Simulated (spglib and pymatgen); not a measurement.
## Tl2CN2: one structure

Given:

```
CELL_PARAMETERS angstrom
      5.32292     0.00000     0.00000
     -2.60008     6.34138     0.00000
     -1.46255    -2.31013     9.46398
ATOMIC_POSITIONS crystal
  Tl 0.82276 0.19203 0.95542
  Tl 0.17724 0.80797 0.04458
  Tl 0.88653 0.07616 0.32317
  Tl 0.11347 0.92384 0.67683
  Tl 0.59510 0.46855 0.31646
  Tl 0.40490 0.53145 0.68354
  C  0.76058 0.22087 0.64462
  C  0.23942 0.77913 0.35538
  C  0.50000 0.50000 0.00000
  N  0.58917 0.24314 0.70989
  N  0.41083 0.75686 0.29011
  N  0.71868 0.51024 0.07050
  N  0.28132 0.48976 0.92950
  N  0.94197 0.19877 0.58701
  N  0.05803 0.80123 0.41299
```

**Question.** Find the space group, the conventional cell and the occupied Wyckoff positions.

**Answer.** Triclinic, point group -1, Pearson symbol aP15; the primitive cell holds 15 atoms. Sites, in one of the equivalent choices of origin:

Space group P-1 (No. 2); a = 5.3229 Å, b = 6.8537 Å, c = 9.8510 Å, α = 99.24°, β = 98.54°, γ = 112.29°

| atom | site | symmetry | x | y | z |
|---|---|---|---|---|---|
| Tl | 2i | 1 | 0.1772 | 0.8080 | 0.0446 |
| Tl | 2i | 1 | 0.8865 | 0.0762 | 0.3232 |
| Tl | 2i | 1 | 0.5951 | 0.4686 | 0.3165 |
| C | 2i | 1 | 0.2394 | 0.7791 | 0.3554 |
| C | 1e | -1 | 0.5000 | 0.5000 | 0.0000 |
| N | 2i | 1 | 0.4108 | 0.7569 | 0.2901 |
| N | 2i | 1 | 0.7187 | 0.5102 | 0.0705 |
| N | 2i | 1 | 0.0580 | 0.8012 | 0.4130 |

Coordinates from mp-570443 of the Materials Project (computed, not measured). Analysis: spglib and pymatgen, 0.01 Å.
